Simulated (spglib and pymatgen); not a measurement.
The cell below is in an arbitrary setting: basis, origin, orientation and order of atoms are not standard.

```cif
data_C3Fe17Tm2
_chemical_formula_sum 'C3 Fe17 Tm2'
_space_group_name_H-M_alt 'P 1'
_space_group_IT_number 1
_cell_length_a 8.58757
_cell_length_b 8.58757
_cell_length_c 6.47440
_cell_angle_alpha 48.456
_cell_angle_beta 131.544
_cell_angle_gamma 120.000
loop_
_space_group_symop_operation_xyz
  'x, y, z'
loop_
_atom_site_label
_atom_site_type_symbol
_atom_site_fract_x
_atom_site_fract_y
_atom_site_fract_z
_atom_site_occupancy
C1 C 0.36572 0.82582 0.62698 1
C2 C 0.86572 0.82582 0.62698 1
C3 C 0.86572 0.32582 0.62698 1
Fe1 Fe 0.21947 0.98186 0.16865 1
Fe2 Fe 0.02176 0.66978 0.08531 1
Fe3 Fe 0.08189 0.04199 0.62698 1
Fe4 Fe 0.36572 0.82582 0.12698 1
Fe5 Fe 0.36572 0.04199 0.62698 1
Fe6 Fe 0.64954 0.32582 0.62698 1
Fe7 Fe 0.51197 0.66978 0.08531 1
Fe8 Fe 0.70968 0.98186 0.16865 1
Fe9 Fe 0.70968 0.47207 0.16865 1
Fe10 Fe 0.26962 0.42192 0.33868 1
Fe11 Fe 0.36572 0.32582 0.12698 1
Fe12 Fe 0.86572 0.32582 0.12698 1
Fe13 Fe 0.46182 0.22972 0.91528 1
Fe14 Fe 0.64954 0.60964 0.62698 1
Fe15 Fe 0.08189 0.32582 0.62698 1
Fe16 Fe 0.02176 0.17957 0.08531 1
Fe17 Fe 0.36572 0.60964 0.62698 1
Tm1 Tm 0.70787 0.98367 0.65343 1
Tm2 Tm 0.02357 0.66797 0.60053 1
```

Question: Find the space group, the conventional cell and the occupied Wyckoff positions.

Answer: Trigonal, point group -3m, Pearson symbol hR22; the primitive cell holds 22 atoms. Sites, in one of the equivalent choices of origin:

Space group R-3m, hexagonal axes (No. 166); a = 8.588 Å, b = 8.588 Å, c = 12.491 Å, α = 90.00°, β = 90.00°, γ = 120.00°

```csv
atom,site,symmetry,x,y,z
Tm,6c,3m,0.0000,0.0000,0.3421
Fe,9d,.2/m,0.5000,0.5000,0.5000
Fe,18f,.2,0.0000,0.2838,0.0000
Fe,18h,.m,0.5033,0.0065,0.1528
Fe,6c,3m,0.0000,0.0000,0.0961
C,9e,.2/m,0.0000,0.5000,0.0000
```

The structure is the DFT-relaxed one (GGA, GGA+U or r2SCAN) of Materials Project entry mp-1191478. Analysis: spglib and pymatgen, 0.01 Å.
